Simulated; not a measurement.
Convergence series on Cs2S (P6_3/mmc, 6 atoms in the cell)

```xyz
6
Lattice="5.8250 0.0000 0.0000 -2.9125 5.0446 0.0000 0.0000 0.0000 8.1923" Properties=species:S:1:pos:R:3 pbc="T T T"
Cs     0.0000     0.0000     4.0961
Cs     0.0000     0.0000     0.0000
Cs     2.9125     1.6815     2.0481
Cs     0.0000     3.3630     6.1442
S      0.0000     3.3630     2.0481
S      2.9125     1.6815     6.1442
```

Method: PBE0, default PAW files made with PBE (plane waves).

The starting cell comes from a database of computed structures (which also holds hypothetical and non-ambient phases and stackings), without a prior relaxation at this level. Its lattice was rescaled by a random factor within 2.5 % of one. The program's pressure includes its estimate of the finite-basis (Pulay) stress. Another mesh or the band path of this cell gives a smaller gap, so this value is not converged in the mesh.

Held fixed: basis.ecutwfc = 420 eV; hamiltonian.xc = pbe0; hamiltonian.pseudopotentials = {kind: paw} (the program's default PAW files); scf.occupations.method = fermi_dirac; scf.occupations.width = 0.01 eV.

ΔF is the free energy per atom less that of the last row (5 5 3).

| kpoints.mp_grid.grid | ΔF (meV/atom) | pressure (GPa) | gap on the mesh (eV) | k-points |
|---|---|---|---|---|
| 2 2 2 | 4.1 | -0.32 | 3.843 | 4 |
| 3 3 2 | 1.21 | -0.33 | 3.718 | 6 |
| 4 4 2 | 1.01 | -0.33 | 3.829 | 8 |
| 4 4 3 | 0.02 | -0.34 | 3.825 | 8 |
| 5 5 3 | 0.00 | -0.34 | 3.808 | 10 |

Pressure within 0.2 GPa of the last row: from kpoints.mp_grid.grid = 2 2 2 on, the coarsest one. The value it settles on is -0.3 GPa at this level of theory and with the other settings as held.

The gap is read on the k-point mesh of the run and can differ from the gap over the whole zone at this level.

Keys are those of the program.
